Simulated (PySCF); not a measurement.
Gas-phase reaction: 4 CH2FCF3 + C4H8 (trans-2-butene) → 5 CH3CF3 + C2HF

Method: PySCF energies plus ideal-gas RRHO corrections (1 bar). † marks an energy on the PBE0/def2-TZVP geometry and frequencies; other levels use their own. MP2 and CCSD(T) freeze the core. 6-31G* has spherical d functions here. All species are closed-shell singlets. B3LYP is the form with VWN-RPA correlation. MP2 isn't extrapolated to the basis-set limit; its ΔH°(298 K) is -43.0 kJ in def2-SVP and -22.6 kJ in def2-TZVPP. CCSD(T) isn't extrapolated to the basis-set limit. The harmonic model lacks anharmonicity and excited electronic states, which grow with temperature; levels with a mode under 35 cm⁻¹ are left out. Internal rotation in CH2FCF3, C4H8 (trans-2-butene), CH3CF3 is treated as a harmonic vibration of one conformer, which makes the entropy rough.

ΔH° and ΔS° at 298 K: B3LYP/6-31G* -21 kJ, 101 J/K; CCSD(T)/def2-SVP† -27 kJ, 104 J/K; HF/6-31G* -26 kJ, 102 J/K; M06-2X/def2-TZVP† -17 kJ, 104 J/K; MP2/def2-TZVPP† -23 kJ, 104 J/K; PBE0/def2-TZVP -4 kJ, 104 J/K.

Question: With the heat capacities included, give log10 K (1 bar) at 500, 800, 1000, 1800, 2000 K from B3LYP/6-31G*, CCSD(T)/def2-SVP†, HF/6-31G*, M06-2X/def2-TZVP†, MP2/def2-TZVPP†, PBE0/def2-TZVP.

Answer: 
| T (K) | B3LYP/6-31G* | CCSD(T)/def2-SVP† | HF/6-31G* | M06-2X/def2-TZVP† | MP2/def2-TZVPP† | PBE0/def2-TZVP |
|---|---|---|---|---|---|---|
| 500 | 7.6 | 8.4 | 8.1 | 7.3 | 7.9 | 5.9 |
| 800 | 6.9 | 7.4 | 7.2 | 6.7 | 7.1 | 5.9 |
| 1000 | 6.6 | 7.1 | 6.9 | 6.6 | 6.9 | 5.9 |
| 1800 | 6.1 | 6.5 | 6.3 | 6.2 | 6.3 | 5.8 |
| 2000 | 6.0 | 6.4 | 6.2 | 6.1 | 6.2 | 5.8 |
